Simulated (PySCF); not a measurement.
Gas-phase reaction: CCl4 + C3H8 → 2 C2H4 + 4 Cl

Energies from PySCF (xtb for GFN2), thermal terms from the rigid-rotor harmonic-oscillator model, ideal gas at 1 bar. 'Table' is the NASA 1993 thermochemical table (part measured, part estimated). † marks an energy on the PBE0/def2-TZVP geometry and frequencies; other levels use their own. MP2 freezes the core. Open shells (unrestricted): Cl (multiplicity 2); the rest are closed-shell singlets. GFN2 has no spin-polarisation term. Spin-orbit splitting is ignored; it lowers the true energy and changes the entropy of Cl. B3LYP is the form with VWN-RPA correlation. MP2 isn't extrapolated to the basis-set limit.

Levels: a) ωB97X-V/def2-TZVP†; b) B3LYP/def2-TZVP†; c) HF/def2-TZVP†; d) GFN2-xTB; e) MP2/def2-TZVPP†.

### Question
Order the levels by the distance of their ΔH°(298 K) from the table for this reaction, closest first.

### Answer
a (+31 kJ), e (+48 kJ), b (-79 kJ), d (+113 kJ), c (-397 kJ)

The table gives 791 kJ. The order holds for this reaction alone, and for the 1993 entries, some of which have been revised since.
